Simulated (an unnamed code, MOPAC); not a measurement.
Spectroscopic constants of NaH-, multiplicity 2 (lowest of 2S+1 = 2, 4 at CCSD(T)/def2-TZVPP on PBE0 minima; our sources give no spin for the ground state, which may be another).

Seven points along R, fitted to fifth degree in 1/R; most abundant isotopes. In def2 and cc sets the state is the lowest found near the PBE0 minimum, followed along R.

Correlated levels freeze the inner cores; with def2 sets outer-core shells near the valence are correlated too. The state that PM3 reach isn't checked.

The values were computed with the unnamed code (Gaussian basis) for Hartree–Fock, density functionals and correlated methods; MOPAC for PM3 (differences of heats of formation). Each number belongs to the level named beside it.

```tsv
level	r_e (Å)	ω_e (cm⁻¹)	ω_e x_e (cm⁻¹)
PM3	1.975	1350	7.2
SVWN5/def2-TZVPP	2.013	899	22
B97M-V/def2-TZVPP	2.067	850	23
B3LYP/def2-TZVPP	2.028	?	23
wB97M-V/def2-TZVPP	2.049	871	21
B2PLYP/def2-TZVPP	2.018	923	22
CCSD(T)/def2-TZVPP	2.017	916	21
CCSD(T)/def2-QZVPP	?	?	33
```

Q: Fill in the missing entries.

A: 
- CCSD(T)/def2-QZVPP, r_e (Å): 1.998
- CCSD(T)/def2-QZVPP, ω_e (cm⁻¹): 969
- B3LYP/def2-TZVPP, ω_e (cm⁻¹): 904

The unnamed code is a quantum-chemistry and plane-wave program.
